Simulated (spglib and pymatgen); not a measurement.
Simulated powder pattern, Cu Kα, λ = 1.54184 Å (kinematic, ideal powder, no thermal factors, no anomalous dispersion; the 14 strongest lines at most, above 1 %, up to 2θ = 90°):

```tsv
2θ (°)	I/Imax (%)
8.03	100
32.20	12
32.51	7.9
33.49	44
37.36	35
39.84	9.5
40.97	8.1
42.61	13
45.63	6.3
55.38	15
63.76	9.2
65.71	7.2
66.29	6.6
71.14	9.7
```

**Question.** To which candidate does the pattern belong?
A) Hf2Al3C4, P6₃/mmc (No. 194), a = b = 3.3179 Å, c = 22.0309 Å, α = β = 90.00°, γ = 120.00°
B) Hf3Al3C5, P6₃/mmc (No. 194), a = b = 3.3133 Å, c = 27.3397 Å, α = β = 90.00°, γ = 120.00°
C) Zr5Al3C, P6₃/mcm (No. 193), a = b = 8.3385 Å, c = 5.6245 Å, α = β = 90.00°, γ = 120.00°
D) Zr3Al3C5, P6₃/mmc (No. 194), a = b = 3.3475 Å, c = 27.6224 Å, α = β = 90.00°, γ = 120.00°

**Answer.** A, Hf2Al3C4, P6₃/mmc (No. 194), a = b = 3.3179 Å, c = 22.0309 Å, α = β = 90.00°, γ = 120.00°

Other candidates: Zr3Al3C5, DFT-relaxed, Materials Project mp-570419; Hf3Al3C5, DFT-relaxed, Materials Project mp-642493; Zr5Al3C, DFT-relaxed, Materials Project mp-972176.

Coordinates from mp-570784 of the Materials Project (computed, not measured). Worked out with spglib and pymatgen to 0.01 Å.
